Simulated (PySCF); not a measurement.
Gas-phase reaction: WF4NH + 2 HF → WF6 + 3 H + N

Method: PySCF energies plus ideal-gas RRHO corrections (1 bar). † marks an energy on the PBE0/def2-TZVP geometry and frequencies. MP2 and CCSD(T) freeze the core. Open shells (unrestricted): H (multiplicity 2), N (multiplicity 4); the rest are closed-shell singlets. B3LYP is the form with VWN-RPA correlation. W: scalar-relativistic def2 core potential, no spin-orbit coupling. WF4NH: computed as isolated molecules; such fragments, hydroxides, amides, oligomers or adducts are transient or little studied in the gas. MP2 isn't extrapolated to the basis-set limit. CCSD(T) isn't extrapolated to the basis-set limit. Warning, large T1 diagnostic: WF6 (CCSD(T)/def2-SVP†).

CCSD(T)/def2-SVP† gives ΔH°(298 K) = 958 kJ.

**Question.** What do PBE/def2-TZVP†, MP2/def2-SVP†, B3LYP/def2-TZVP† give?

**Answer.** PBE/def2-TZVP†: 1029 kJ; MP2/def2-SVP†: 968 kJ; B3LYP/def2-TZVP†: 1037 kJ. For scale, ΔH°(298 K) is 958 kJ at this level, 1027 kJ at ωB97M-V/def2-TZVP†, and runs from 644 to 1141 kJ over the 17 levels computed.
